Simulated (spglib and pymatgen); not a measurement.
Space group I4/mmm (No. 139); a = b = 3.9529 Å, c = 13.7742 Å, α = β = γ = 90.00°

| atom | site | symmetry | x | y | z |
|---|---|---|---|---|---|
| Sm | 4e | 4mm | 0.0000 | 0.0000 | 0.3337 |
| Bi | 2a | 4/mmm | 0.0000 | 0.0000 | 0.0000 |
| O | 4d | -4m2 | 0.0000 | 0.5000 | 0.2500 |

### Question
Which lines does a powder of this crystal give with Co Kα radiation (λ = 1.79026 Å)?

### Answer
Simulated powder pattern, Co Kα, λ = 1.79026 Å (kinematic, ideal powder, no thermal factors, no anomalous dispersion; the 30 strongest lines at most, above 1 %, up to 2θ = 90°):

```csv
2θ (°),d (Å),I/Imax (%),hkl
27.25,3.800,2.2,(101)
30.13,3.444,1.1,(004)
34.77,2.996,100,(103)
37.36,2.795,36,(110)
40.44,2.590,2.2,(112)
45.90,2.296,10,(006)
53.86,1.976,17,(200)
60.61,1.774,24,(116)
65.72,1.650,34,(213)
73.40,1.498,11,(206)
77.69,1.427,11,(109)
79.66,1.398,5.6,(220)
89.94,1.267,8.0,(303)
```

The structure is the DFT-relaxed one (GGA, GGA+U or r2SCAN) of Materials Project entry mp-1068843. By spglib and pymatgen, symprec 0.01 Å.
